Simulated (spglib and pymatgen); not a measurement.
Space group I4/mmm (No. 139); a = b = 6.4009 Å, c = 5.1509 Å, α = β = γ = 90.00°

```json
[
 {"atom": "Hf", "site": "2a", "symmetry": "4/mmm", "x": "0.0000", "y": "0.0000", "z": "0.0000"},
 {"atom": "V", "site": "4d", "symmetry": "-4m2", "x": "0.0000", "y": "0.5000", "z": "0.2500"},
 {"atom": "Ga", "site": "8h", "symmetry": "m.2m", "x": "0.3029", "y": "0.3029", "z": "0.0000"}
]
```

The cell is strained by -2 % along [010]; perpendicular directions and fractional coordinates are kept.

**Question.** Give the symmetry of the changed crystal and its independent sites.

**Answer.** Orthorhombic, point group mmm (order 8, from 16), Pearson symbol oI14. (No energy is implied.) Sites in one of the equivalent settings:

Space group Immm (No. 71); a = 5.1509 Å, b = 6.2729 Å, c = 6.4009 Å, α = β = γ = 90.00°

```csv
atom,site,symmetry,x,y,z
Hf,2a,mmm,0.0000,0.0000,0.0000
V,4f,2mm,0.2500,0.0000,0.5000
Ga,8l,m..,0.0000,0.3029,0.3029
```

Coordinates from mp-1025167 of the Materials Project (computed, not measured). Analysis: spglib and pymatgen, 0.01 Å.
